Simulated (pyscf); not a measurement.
7 gas-phase steps of one pattern: four-centre exchange on the singlet surface, B–Br + H–N or B–Cl + H–N or B–F + H–N broken and B–N + Br–H or B–N + Cl–H or B–N + F–H formed. PySCF, gas phase, ωB97X-D3(BJ)/def2-SVP geometries. Electronic energies in eV, between the relaxed ends of the descent from the saddle (adducts or complexes of the species named), with the reactant end as zero; ΔE‡ and ΔE at ωB97X-D3(BJ)/def2-TZVP. Rows were drawn at random from the steps of this pattern with a verified saddle, stable references and a bound adduct at one end at least.

```json
[
 {"row": "1", "step": "H₂N–B(NH₂)–F + NH₃ → H₂N–B(NH₂)–NH₂ + HF", "ΔE": "+0.09", "ΔE‡": "1.11"},
 {"row": "2", "step": "Cl–B(Cl)–Cl + NH₃ → HCl + H₂N–B(Cl)–Cl", "ΔE": "+0.54", "ΔE‡": "1.39"},
 {"row": "3", "step": "Br–B(Br)–Br + NH₃ -> HBr + H₂N–B(Br)–Br", "ΔE": "+0.57", "ΔE‡": "1.35"},
 {"row": "4", "step": "H₂N–B(NH₂)–NH₂ + Cl–B(Cl)–Cl → H₂N–B(NH₂)–NH–B(Cl)–Cl + HCl", "ΔE": "+0.62", "ΔE‡": "?"},
 {"row": "5", "step": "HO–B(F)–F + NH₃ → H₂N–B(OH)–F + HF", "ΔE": "+0.74", "ΔE‡": "1.45"},
 {"row": "6", "step": "F–BH–F + NH₃ → HF + H₂N–BH–F", "ΔE": "+0.90", "ΔE‡": "1.51"},
 {"row": "7", "step": "NH₃ + F–B(Cl)–Cl → H₂N–B(Cl)–Cl + HF", "ΔE": "+1.02", "ΔE‡": "1.73"}
]
```

Q: From a straight line through the complete rows, estimate the missing barrier and say how far the line can be trusted.

A: Over the 6 complete rows the means are +0.64 (ΔE) and 1.42 (ΔE‡); least squares gives b = 0.60 and a = 1.04 eV, with residuals of 0.05 eV (root mean square; largest 0.08, row 7). For row 4: 1.04 + 0.60 × (+0.62) = 1.41 eV. The computed barrier is 1.38 eV, 0.03 under the line. The line follows the complete rows closely. Each barrier is that of the saddle found. Elements up to Kr have no core potential and no relativistic terms here.
